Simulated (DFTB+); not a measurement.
DFTB+ input (SCC-DFTB): The folder sk holds the Slater-Koster set scc that CP2K ships.

```
Geometry = xyzFormat {
12

O      0.03473276     1.37121049    -0.15560271
C     -0.00200346     0.03729429     0.36420643
H      0.87645921     1.77193603     0.08647695
H      0.00910207     0.07921401     1.46234454
C     -1.31970711    -0.56309653    -0.08808575
C      1.19986002    -0.76878590    -0.10984398
H     -1.35501537    -0.61456154    -1.17813230
H      1.21076781    -0.82473828    -1.20020714
H     -2.15396266     0.04997558     0.25341600
H      2.13534819    -0.30892154     0.21970999
H     -1.44042888    -1.57076510     0.31269607
H      1.17097078    -1.78429425     0.29085725
}
Hamiltonian = DFTB {
  SCC = Yes
  SCCTolerance = 1e-8
  MaxSCCIterations = 300
  Charge = 0
  SlaterKosterFiles = Type2FileNames {
    Prefix = "sk/"
    Separator = ""
    Suffix = ".spl"
    LowerCaseTypeName = Yes
  }
  MaxAngularMomentum {
    C = "p"
    H = "s"
    O = "p"
  }
  Filling = Fermi { Temperature [K] = 0 }
}
ParserOptions { ParserVersion = 14 }
```

From the last part of the output:

```

Orbital populations (up)
 Atom Sh.   l   m       Population  Label
    1   1   0   0       1.72677577  s
    1   2   1  -1       1.29299723  p_y
    1   2   1   0       1.86622747  p_z
    1   2   1   1       1.56176591  p_x
    2   1   0   0       1.15712365  s
    2   2   1  -1       0.80099890  p_y
    2   2   1   0       0.92045337  p_z
    2   2   1   1       0.91558378  p_x
    3   1   0   0       0.71641123  s
    4   1   0   0       0.98875894  s
    5   1   0   0       1.25801933  s
    5   2   1  -1       0.97895960  p_y
    5   2   1   0       0.98897113  p_z
    5   2   1   1       0.97943728  p_x
    6   1   0   0       1.26290071  s
    6   2   1  -1       0.98581452  p_y
    6   2   1   0       0.99273243  p_z
    6   2   1   1       0.98238071  p_x
    7   1   0   0       0.93202428  s
    8   1   0   0       0.92942619  s
    9   1   0   0       0.93098066  s
   10   1   0   0       0.94462127  s
   11   1   0   0       0.94808044  s
   12   1   0   0       0.93855521  s

Fermi level:                         0.0240118923 H            0.6534 eV
Band energy:                       -10.8547492795 H         -295.3728 eV
TS:                                  0.0000000000 H            0.0000 eV
Band free energy (E-TS):           -10.8547492795 H         -295.3728 eV
Extrapolated E(0K):                -10.8547492795 H         -295.3728 eV
Input / Output electrons (q):     26.0000000000     26.0000000000

Energy H0:                         -11.6770203546 H         -317.7479 eV
Energy SCC:                          0.0192190219 H            0.5230 eV
Total Electronic energy:           -11.6578013328 H         -317.2249 eV
Repulsive energy:                    0.1699040769 H            4.6233 eV
Total energy:                      -11.4878972559 H         -312.6016 eV
Extrapolated to 0:                 -11.4878972559 H         -312.6016 eV
Total Mermin free energy:          -11.4878972559 H         -312.6016 eV
Force related energy:              -11.4878972559 H         -312.6016 eV

Non-constrained calculation

SCC converged

Dipole moment:    0.36901046   -0.22679033    0.24048484 au
Dipole moment:    0.93793110   -0.57644358    0.61125154 Debye
```
